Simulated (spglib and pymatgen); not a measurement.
## Zn(CO$_{2}$)$_{2}$ in P2₁/c

```cif
data_C4O8Zn2
_chemical_formula_sum 'Zn2 C4 O8'
_space_group_name_H-M_alt 'P21/c'
_space_group_IT_number 14
_space_group_name_Hall '-P 2ybc'
_cell_length_a 5.38438
_cell_length_b 5.31173
_cell_length_c 6.32355
_cell_angle_alpha 90.000
_cell_angle_beta 119.588
_cell_angle_gamma 90.000
loop_
_atom_site_label
_atom_site_type_symbol
_atom_site_symmetry_multiplicity
_atom_site_Wyckoff_symbol
_atom_site_fract_x
_atom_site_fract_y
_atom_site_fract_z
_atom_site_occupancy
Zn1 Zn 2 a 0.00000 0.00000 0.00000 1
C1 C 4 e 0.54564 0.11238 0.09002 1
O1 O 4 e 0.36104 0.19914 0.13925 1
O2 O 4 e 0.79878 0.19542 0.17582 1
```

**Question.** Describe the stacking of atomic layers parallel to (100) and the surface mesh of an ideal cut.

**Answer.** Surface mesh 5.312 Å × 6.324 Å, angle 90.0°, area 33.59 Å². The stacking repeats (up to a lateral shift) every 4.682 Å. Layers (atoms within 0.1 Å grouped), per mesh:

| layer | height (Å) | atoms | gap to next (Å) |
|---|---|---|---|
| 1 | 0.00 | Zn2 | 0.94 |
| 2 | 0.94 | O2 | 0.75 |
| 3 | 1.69 | O2 | 0.44 |
| 4 | 2.13 | C2 | 0.43 |
| 5 | 2.55 | C2 | 0.44 |
| 6 | 2.99 | O2 | 0.75 |
| 7 | 3.74 | O2 | 0.94 |

Coordinates from mp-559437 of the Materials Project (computed, not measured). (spglib and pymatgen; tolerance 0.01 Å.)
